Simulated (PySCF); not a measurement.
Gas-phase reaction: 2 BF3.NH3 + B2H6 → 2 BF3 + 2 H2BNH2 + 2 H2

Energies from PySCF, thermal terms from the rigid-rotor harmonic-oscillator model, ideal gas at 1 bar. † marks an energy on the PBE0/def2-TZVP geometry and frequencies; other levels use their own. MP2 freezes the core. 6-31G* has spherical d functions here. All species are closed-shell singlets. B3LYP is the form with VWN-RPA correlation. Adducts (BF3.NH3) have no counterpoise correction, and HF, PBE, BLYP, B3LYP and PBE0 lack dispersion. BF3.NH3, H2BNH2: computed as isolated molecules; such fragments, hydroxides, amides, oligomers or adducts are transient or little studied in the gas. MP2 isn't extrapolated to the basis-set limit; its ΔH°(298 K) is 50.1 kJ in def2-SVP and 53.3 kJ in def2-TZVPP. The harmonic model lacks anharmonicity and excited electronic states, which grow with temperature; levels with a mode under 35 cm⁻¹ are left out. Internal rotation in BF3.NH3 is treated as a harmonic vibration of one conformer, which makes the entropy rough.

ΔH° and ΔS° at 298 K: B3LYP/def2-TZVP† 2 kJ, 392 J/K; HF/6-31G* -23 kJ, 397 J/K; HF/def2-TZVP† -41 kJ, 392 J/K; MP2/def2-SVP† 50 kJ, 392 J/K; MP2/def2-TZVPP† 53 kJ, 392 J/K.

Q: With the heat capacities included, give log10 K (1 bar) at 500, 800, 1200, 1400, 2500 K from B3LYP/def2-TZVP†, HF/6-31G*, HF/def2-TZVP†, MP2/def2-SVP†, MP2/def2-TZVPP†.

A: 
| T (K) | B3LYP/def2-TZVP† | HF/6-31G* | HF/def2-TZVP† | MP2/def2-SVP† | MP2/def2-TZVPP† |
|---|---|---|---|---|---|
| 500 | 20.4 | 23.2 | 24.9 | 15.4 | 15.0 |
| 800 | 20.6 | 22.5 | 23.4 | 17.4 | 17.2 |
| 1200 | 20.6 | 22.1 | 22.5 | 18.5 | 18.3 |
| 1400 | 20.5 | 21.9 | 22.1 | 18.7 | 18.6 |
| 2500 | 20.1 | 21.1 | 21.0 | 19.1 | 19.0 |
